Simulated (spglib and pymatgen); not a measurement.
## Pm3Sm in Pm-3m

Space group Pm-3m (No. 221); a = b = c = 5.158 Å, α = β = γ = 90.00°

```tsv
atom	site	symmetry	x	y	z
Pm	3c	4/mm.m	0.0000	0.5000	0.5000
Sm	1a	m-3m	0.0000	0.0000	0.0000
```

In a 2×2×2 supercell of the conventional cell, repeated periodically, the Sm atom at (0.0000, 0.0000, 0.0000) of the first cell is replaced by Sc; no atom relaxes.

Problem. What space group results, and how do the sites split?

Solution. Cubic, point group m-3m (order 48, from 48), Pearson symbol cP32. Geometry alone; nothing is said of energy. Sites in one of the equivalent settings:

Space group Pm-3m (No. 221); a = 10.3154 Å, b = 10.3154 Å, c = 10.3154 Å, α = 90.00°, β = 90.00°, γ = 90.00°

```
atom  site  symmetry       x       y       z
----  ----  --------  ------  ------  ------
Pm     12i      m.m2  0.0000  0.2500  0.2500
Pm     12j      m.m2  0.2500  0.2500  0.5000
Sc      1a      m-3m  0.0000  0.0000  0.0000
Sm      3d    4/mm.m  0.0000  0.0000  0.5000
Sm      3c    4/mm.m  0.0000  0.5000  0.5000
Sm      1b      m-3m  0.5000  0.5000  0.5000
```

The structure is the DFT-relaxed one (GGA, GGA+U or r2SCAN) of Materials Project entry mp-1186530. (spglib and pymatgen; tolerance 0.01 Å.)
